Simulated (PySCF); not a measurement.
Gas-phase reaction: SiH₂(NH₂)₂ + Si₂N + 3 H → 3 HSiNH₂

Method: PySCF energies plus ideal-gas RRHO corrections (1 bar). † marks an energy on the PBE0/def2-TZVP geometry and frequencies; other levels use their own. Open shells (unrestricted): Si₂N (multiplicity 2, electronic degeneracy 4), H (multiplicity 2); the rest are closed-shell singlets. Spin-orbit splitting is ignored; it lowers the true energy and changes the entropy of Si₂N. B3LYP is the form with VWN-RPA correlation. No R ln 2 is added for the mirror-image form of SiH₂(NH₂)₂. SiH₂(NH₂)₂, HSiNH₂: computed as isolated molecules; such fragments, hydroxides, amides, oligomers or adducts are transient or little studied in the gas. The harmonic model lacks anharmonicity and excited electronic states, which grow with temperature; levels with a mode under 35 cm⁻¹ are left out. Internal rotation in SiH₂(NH₂)₂, HSiNH₂ is treated as a harmonic vibration of one conformer, which makes the entropy rough.

ΔH° and ΔS° at 298 K: B3LYP/def2-TZVP† -569 kJ, -157 J/K; BLYP/def2-TZVP† -559 kJ, -157 J/K; M06-2X/def2-TZVP† -549 kJ, -157 J/K; PBE/def2-SVP -558 kJ, -154 J/K.

### Question
With the heat capacities included, give log10 K (1 bar) at 500, 600, 800, 1600, 2500 K from B3LYP/def2-TZVP†, BLYP/def2-TZVP†, M06-2X/def2-TZVP†, PBE/def2-SVP.

### Answer
```csv
T (K),B3LYP/def2-TZVP†,BLYP/def2-TZVP†,M06-2X/def2-TZVP†,PBE/def2-SVP
500,50.9,49.9,48.9,49.9
600,40.8,40.0,39.1,40.0
800,28.0,27.4,26.7,27.5
1600,8.4,8.1,7.8,8.3
2500,1.2,1.0,0.7,1.2
```
